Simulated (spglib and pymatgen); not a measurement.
Space group P-3m1 (No. 164); a = b = 4.8099 Å, c = 7.4288 Å, α = β = 90.00°, γ = 120.00°

```csv
atom,site,symmetry,x,y,z
Ho,2c,3m.,0.0000,0.0000,0.2638
Cd,2d,3m.,0.3333,0.6667,0.4707
In,2d,3m.,0.3333,0.6667,0.0563
```

Generate every atomic position in the conventional cell.

6 atoms, in fractional coordinates:

```csv
atom,x,y,z
Ho,0.0000,0.0000,0.2638
Ho,0.0000,0.0000,0.7362
Cd,0.3333,0.6667,0.4707
Cd,0.6667,0.3333,0.5293
In,0.3333,0.6667,0.0563
In,0.6667,0.3333,0.9437
```

Coordinates from mp-1223868 of the Materials Project (computed, not measured). Analysis: spglib and pymatgen, 0.01 Å.
